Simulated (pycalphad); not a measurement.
Computed with pycalphad from the COST 507 light-alloy database (1999), at 1 atm. No gas phase is included, though pure Zn would boil below 1450 K. The database dates from 1999; later assessments differ in places, in temperatures and in the compounds included. Diffusion is slow at the low end, where real alloys seldom reach equilibrium.

Molar enthalpy of Cu-0.9Zn (at.%) in equilibrium (SER reference):

```csv
T (K),H (kJ/mol),phases
1450,45.17,liquid
1390,43.28,liquid
1370,42.65,liquid
1350,28.83,fcc
1330,28.24,fcc
1270,26.46,fcc
1210,24.69,fcc
1150,22.94,fcc
1090,21.19,fcc
1030,19.47,fcc
970,17.75,fcc
910,16.05,fcc
850,14.37,fcc
790,12.70,fcc
730,11.04,fcc
670,9.41,fcc
610,7.79,fcc
550,6.19,fcc
490,4.62,fcc
430,3.06,fcc
370,1.53,fcc
```

Cooling from 1370 K to 1350 K, across the freezing range, releases 13.8 kJ/mol, or 217 J/g. The slope is 31 J/(mol K) in the liquid and 30 J/(mol K) just below the solidus, where it includes any heat of precipitation. Liquidus 1355 K, solidus 1353 K. Changes were sought between steps of 20 K, so a narrower field can be missed.
